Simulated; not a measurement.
Band structure of ZrTiNi2H2 (P1, 6 atoms in the cell).

```
CELL_PARAMETERS angstrom
      4.08280     0.00000     0.00000
      0.00000     1.65537     4.90422
      0.00000    -1.65537     4.90422
ATOMIC_POSITIONS crystal
  Zr 0.01330 0.82637 0.84762
  Ti 0.50189 0.13239 0.11081
  Ni 0.50670 0.41264 0.42589
  Ni 0.99788 0.57457 0.55848
  H  0.48536 0.88685 0.89386
  H  0.99487 0.16717 0.16333
```

Method of the run: PBEsol, PAW files made with PBE (plane waves).

Settings: kpoints.mp_grid.grid = 4 6 6; hamiltonian.xc = pbesol; hamiltonian.pseudopotentials = {kind: paw} (the program's default PAW files); scf.occupations.method = gaussian; scf.occupations.width = 0.1 eV; kpoints.band_path.npoints = 8.

The starting cell comes from a database of computed structures (which also holds hypothetical and non-ambient phases and stackings), without a prior relaxation at this level. Its atoms were displaced at random from the sites of space group no. 38. Spin polarisation is off.

Levels in eV from the Fermi level, bands 28 to 35:
```csv
point,28,29,30,31,32,33,34,35
Γ,-1.58,-0.91,0.05,0.12,0.74,1.17,1.68,1.75
X,-1.46,-1.31,-1.17,-0.79,0.05,0.80,1.60,1.84
S,-1.46,-1.31,-1.15,-0.65,-0.08,0.61,1.31,1.88
R,-1.50,-1.45,-1.28,-0.35,-0.24,0.15,0.35,1.59
A,-1.61,-1.45,-1.11,-0.52,-0.28,0.23,0.36,1.54
Z,-1.54,-1.27,-0.56,-0.07,0.50,0.56,0.62,0.84
Y,-1.78,-0.87,-0.18,0.15,0.63,0.88,1.49,1.71
X1,-1.46,-1.31,-1.17,-0.79,0.05,0.80,1.60,1.84
A1,-1.61,-1.45,-1.11,-0.52,-0.28,0.23,0.36,1.54
T,-1.71,-1.25,-1.07,0.58,0.69,0.97,1.02,1.69
```

Bands cross the Fermi level along this path, so the cell is metallic at this level.

Keys are those of the program.
